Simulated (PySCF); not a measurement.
Gas-phase reaction: SnBr4 + 4 H ⇌ SnH4 + 2 Br2

Method: PySCF energies (xtb for GFN2) plus ideal-gas RRHO corrections (1 bar). † marks an energy on the PBE0/def2-TZVP geometry and frequencies; other levels use their own. Open shells (unrestricted): H (multiplicity 2); the rest are closed-shell singlets. GFN2 has no spin-polarisation term. B3LYP is the form with VWN-RPA correlation. Sn: scalar-relativistic def2 core potential, no spin-orbit coupling. Br: all electrons, no relativistic terms.

```
level               ΔH°(298 K), kJ
------------------  --------------
B3LYP/def2-TZVP†        (withheld)
BLYP/def2-TZVP†         (withheld)
GFN2-xTB                      -605
HF/def2-TZVP†                 -108
PBE/def2-TZVP†          (withheld)
PBE0/def2-QZVP†               -308
PBE0/def2-TZVP          (withheld)
ωB97X-V/def2-TZVP†            -320
```

### Question
What belongs in the gaps?

### Answer

- B3LYP/def2-TZVP†, ΔH°(298 K), kJ: -368
- BLYP/def2-TZVP†, ΔH°(298 K), kJ: -378
- PBE/def2-TZVP†, ΔH°(298 K), kJ: -324
- PBE0/def2-TZVP, ΔH°(298 K), kJ: -303
